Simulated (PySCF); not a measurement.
Gas-phase reaction: 3 SnH2Cl2 ⇌ 2 SnH3Cl + SnCl4

Computed with PySCF (xtb for GFN2) and rigid-rotor harmonic-oscillator thermochemistry at 1 bar. † marks an energy on the PBE0/def2-TZVP geometry and frequencies; other levels use their own. MP2 freezes the core. All species are closed-shell singlets. B3LYP is the form with VWN-RPA correlation. Sn: scalar-relativistic def2 core potential, no spin-orbit coupling. SnH2Cl2, SnH3Cl: computed as isolated molecules; such fragments, hydroxides, amides, oligomers or adducts are transient or little studied in the gas. MP2 isn't extrapolated to the basis-set limit.

GFN2-xTB gives ΔH°(298 K) = 7 kJ.

Q: What do r2SCAN/def2-TZVP†, MP2/def2-TZVPP†, B3LYP/def2-TZVP† give?

A: r2SCAN/def2-TZVP†: 21 kJ; MP2/def2-TZVPP†: 16 kJ; B3LYP/def2-TZVP†: 23 kJ. For scale, ΔH°(298 K) is 7 kJ at this level, 19 kJ at ωB97M-V/def2-TZVP†, and runs from 7 to 26 kJ over the 18 levels computed († marks an energy on the PBE0/def2-TZVP geometry).
